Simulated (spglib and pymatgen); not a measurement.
```
ZrZnF6
1.0
    0.00000     4.02890     4.02890
    4.02890     0.00000     4.02890
    4.02890     4.02890     0.00000
Zr Zn F
1 1 6
Direct
  0.00000   0.00000   0.00000
  0.50000   0.50000   0.50000
  0.75014   0.24986   0.24986
  0.24986   0.75014   0.75014
  0.24986   0.75014   0.24986
  0.75014   0.24986   0.75014
  0.24986   0.24986   0.75014
  0.75014   0.75014   0.24986
```

**Question.** Give the reciprocal lattice vectors (with 2π) and the volume of the Brillouin zone.

**Answer.** rows in 1/Å:
```
-0.7798   0.7798   0.7798
 0.7798  -0.7798   0.7798
 0.7798   0.7798  -0.7798
```

Zone volume 1.896 Å⁻³.

**Question.** How many irreducible k-points remain of a Γ-centred 10×10×10 mesh, with time reversal?

**Answer.** 47 of 1000.

The structure is the DFT-relaxed one (GGA, GGA+U or r2SCAN) of Materials Project entry mp-1025509. Worked out with spglib and pymatgen to 0.01 Å.
